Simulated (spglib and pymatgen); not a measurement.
## Sc$_{7}$CoI$_{12}$: one structure

Space group R-3, hexagonal axes (No. 148); a = 15.0498 Å, b = 15.0498 Å, c = 10.3578 Å, α = 90.00°, β = 90.00°, γ = 120.00°

```
atom  site  symmetry       x       y       z
----  ----  --------  ------  ------  ------
Sc      3b       -3.  0.0000  0.0000  0.5000
Sc     18f         1  0.1494  0.0418  0.1308
Co      3a       -3.  0.0000  0.0000  0.0000
I      18f         1  0.3083  0.2297  0.0058
I      18f         1  0.1245  0.1748  0.3347
```

Problem. Compute the powder pattern for Ag Kα radiation (λ = 0.560885 Å).

Solution. Simulated powder pattern, Ag Kα, λ = 0.560885 Å (kinematic, ideal powder, no thermal factors, no anomalous dispersion; the 30 strongest lines at most, above 1 %, up to 2θ = 30°):

| 2θ (°) | d (Å) | I/Imax (%) | hkl |
|---|---|---|---|
| 4.27 | 7.525 | 4.3 | (1 1 -2 0) |
| 5.83 | 5.516 | 2.5 | (0 2 -2 1) |
| 7.23 | 4.449 | 1.5 | (2 1 -3 1)+(3 -1 -2 1) |
| 9.32 | 3.453 | 25 | (0003) |
| 9.43 | 3.413 | 71 | (1 3 -4 1)+(4 -3 -1 1) |
| 10.25 | 3.138 | 2.1 | (2 -1 -1 3)+(1 1 -2 3) |
| 10.86 | 2.964 | 100 | (4 -1 -3 2) |
| 11.20 | 2.873 | 1.3 | (3 2 -5 1)+(5 -2 -3 1) |
| 11.32 | 2.844 | 1.2 | (1 4 -5 0)+(4 1 -5 0) |
| 12.43 | 2.589 | 1.5 | (2 3 -5 2)+(5 -3 -2 2) |
| 15.31 | 2.105 | 37 | (1 3 -4 4)+(4 -3 -1 4) |
| 15.44 | 2.087 | 38 | (5 2 -7 0)+(2 5 -7 0) |
| 17.95 | 1.797 | 16 | (4 -1 -3 5)+(3 1 -4 5) |
| 18.07 | 1.786 | 29 | (7 -5 -2 3)+(5 2 -7 3) |
| 18.12 | 1.781 | 14 | (8 -2 -6 1)+(6 2 -8 1) |
| 18.70 | 1.726 | 6.7 | (0006)+(7 1 -8 0) |
| 18.92 | 1.706 | 20 | (2 6 -8 2)+(8 -6 -2 2) |
| 21.81 | 1.482 | 13 | (8 -2 -6 4)+(6 2 -8 4) |
| 23.63 | 1.369 | 7.8 | (1 3 -4 7)+(4 -3 -1 7) |
| 23.77 | 1.362 | 7.6 | (2 6 -8 5)+(8 -6 -2 5) |
| 23.90 | 1.355 | 14 | (10 -9 -1 1)+(6 5 -11 1) |
| 24.34 | 1.330 | 17 | (5 2 -7 6)+(7 -5 -2 6) |
| 24.51 | 1.321 | 17 | (9 1 -10 2)+(11 -6 -5 2) |
| 26.60 | 1.219 | 5.7 | (4 -1 -3 8)+(3 1 -4 8) |
| 26.84 | 1.208 | 12 | (6 5 -11 4)+(10 -9 -1 4) |
| 26.92 | 1.205 | 6.2 | (3 9 -12 0)+(9 3 -12 0) |
| 28.21 | 1.151 | 1.7 | (0009) |
| 28.36 | 1.145 | 4.2 | (8 -2 -6 7)+(6 2 -8 7) |
| 28.47 | 1.141 | 8.0 | (11 -6 -5 5)+(9 1 -10 5) |
| 28.54 | 1.138 | 8.4 | (3 9 -12 3)+(12 -3 -9 3) |

Structure: Materials Project mp-541175, relaxed with DFT. Worked out with spglib and pymatgen to 0.01 Å.
